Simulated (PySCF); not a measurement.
Gas-phase reaction: 2 SnO + 5 F2 = 2 SnF3 + 2 F2O

Computed with PySCF and rigid-rotor harmonic-oscillator thermochemistry at 1 bar. † marks an energy on the PBE0/def2-TZVP geometry and frequencies; other levels use their own. MP2 and CCSD(T) freeze the core. Open shells (unrestricted): SnF3 (multiplicity 2); the rest are closed-shell singlets. B3LYP is the form with VWN-RPA correlation. Sn: scalar-relativistic def2 core potential, no spin-orbit coupling. SnF3: computed as isolated molecules; such fragments, hydroxides, amides, oligomers or adducts are transient or little studied in the gas. MP2 isn't extrapolated to the basis-set limit. CCSD(T) isn't extrapolated to the basis-set limit. Warning, large T1 diagnostic: SnO (CCSD(T)/def2-SVP†).

| level | ΔH°(298 K), kJ |
|---|---|
| B3LYP/def2-TZVP† | -1405 |
| BLYP/def2-TZVP† | -1330 |
| CCSD(T)/def2-SVP† | -1297 |
| MP2/def2-TZVPP† | -1362 |
| PBE/def2-SVP | [?] |
| PBE/def2-TZVP† | -1384 |
| PBE0/def2-TZVP | [?] |
| ωB97M-V/def2-TZVP† | [?] |
| ωB97X-V/def2-TZVP† | [?] |

### Question
Complete the blanks.

### Answer

- PBE/def2-SVP, ΔH°(298 K), kJ: -1341
- PBE0/def2-TZVP, ΔH°(298 K), kJ: -1459
- ωB97M-V/def2-TZVP†, ΔH°(298 K), kJ: -1464
- ωB97X-V/def2-TZVP†, ΔH°(298 K), kJ: -1481
